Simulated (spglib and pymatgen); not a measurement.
**Gd2MgGe2 structure problem**

A powder of Gd$_{2}$MgGe$_{2}$ is tetragonal.

Simulated powder pattern, Cu Kα, λ = 1.54184 Å (kinematic, ideal powder, no thermal factors, no anomalous dispersion; the 18 strongest lines at most, above 1 %, up to 2θ = 90°):

```
2θ (°)  I/Imax (%)
------  ----------
17.15           16
20.73          7.1
24.35           15
27.28           11
32.19           29
34.50          100
38.96           18
42.18           16
51.54           12
53.15          7.9
56.14           16
57.66          7.1
58.76           11
68.71           10
70.08          6.9
72.17           12
73.12          6.7
79.68          7.0
```

Task: Assign Miller indices and find the cell.

Result: Centring P, a = b = 7.3111 Å, c = 4.2851 Å, α = β = γ = 90.00°. Lines: 17.15° (110), 20.73° (001), 24.35° (200), 27.28° (210), 32.19° (201), 34.50° (211), 38.96° (310), 42.18° (002), 51.54° (410), 53.15° (330), 56.14° (411), 57.66° (331), 58.76° (312), 68.71° (412), 70.08° (332), 72.17° (213), 73.12° (521), 79.68° (531). The structure behind the pattern has space group P4/mbm (No. 127); the lines alone need not fix it.

Coordinates from mp-19945 of the Materials Project (computed, not measured). (spglib and pymatgen; tolerance 0.01 Å.)
